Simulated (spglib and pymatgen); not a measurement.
Film: LiB6C, Amm2 (No. 38), a = 4.6922 Å, b = 8.9778 Å, c = 5.6380 Å, α = β = γ = 90.00°.

Substrate: ZnO, P6₃mc (No. 186), a = b = 3.2373 Å, c = 5.2221 Å, α = β = 90.00°, γ = 120.00°; face (110).

Task: Find a small coincidence cell for low-index faces of LiB6C on ZnO (110), and its misfit.

Result: One answer among several that fit: lattice matching after Zur and McGill, cells up to 250 Å², about 3 % in length and 1 % in angle, strain as put on the film; geometry alone, chemistry at the interface ignored.

| film face | film meshes | substrate meshes | area (Å²) | side 1 (Å) | side 2 (Å) | angle (°) | strain 1 (%) | strain 2 (%) |
|---|---|---|---|---|---|---|---|---|
| (100) | 7 | 6 | 175.7 | 5.22 | 33.64 | 90.0 | -1.5 | +0.7 |
| (010) | 8 | 7 | 205.0 | 5.61 | 36.55 | 90.0 | -0.5 | -2.6 |
| (001) | none | – | – | – | – | – | – | – |
| (110) | 4 | 8 | 234.3 | 11.21 | 21.63 | 75.0 | -0.5 | +2.8 |

ZnO: The structure is the DFT-relaxed one (GGA, GGA+U or r2SCAN) of Materials Project entry mp-2133.

Structure: Materials Project mp-569450, relaxed with DFT. By spglib and pymatgen, symprec 0.01 Å.
